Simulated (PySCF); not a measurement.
Gas-phase reaction: Li + H = LiH

Method: PySCF energies plus ideal-gas RRHO corrections (1 bar). Table values come from the NASA 1993 polynomials. † marks an energy on the PBE0/def2-TZVP geometry and frequencies; other levels use their own. CCSD(T) freezes the core. 6-31G* has spherical d functions here. Open shells (unrestricted): Li (multiplicity 2), H (multiplicity 2); the rest are closed-shell singlets. For Li the outer core is correlated in a valence basis, which is rough. CCSD(T) isn't extrapolated to the basis-set limit; its ΔH°(298 K) is -207.1 kJ in def2-SVP and -227.8 kJ in def2-TZVPP. The harmonic model lacks anharmonicity and excited electronic states, which grow with temperature; levels with a mode under 35 cm⁻¹ are left out. The table's entry may be an old estimate for LiH (not checked at source).

log10 K (1 bar standard state):

```json
[
 {"T (K)": "800", "table": "10.9", "BLYP/def2-TZVP†": "10.8", "CCSD(T)/def2-TZVPP†": "10.3", "HF/6-31G*": "4.0"},
 {"T (K)": "1000", "table": "7.8", "BLYP/def2-TZVP†": "7.7", "CCSD(T)/def2-TZVPP†": "7.3", "HF/6-31G*": "2.2"},
 {"T (K)": "1200", "table": "5.7", "BLYP/def2-TZVP†": "5.6", "CCSD(T)/def2-TZVPP†": "5.3", "HF/6-31G*": "1.0"},
 {"T (K)": "1400", "table": "4.2", "BLYP/def2-TZVP†": "4.1", "CCSD(T)/def2-TZVPP†": "3.8", "HF/6-31G*": "0.2"},
 {"T (K)": "1800", "table": "2.1", "BLYP/def2-TZVP†": "2.0", "CCSD(T)/def2-TZVPP†": "1.8", "HF/6-31G*": "-1.0"}
]
```
Ten kJ in ΔG° is worth 0.65 decades in K at 800 K and 0.29 at 1800 K.
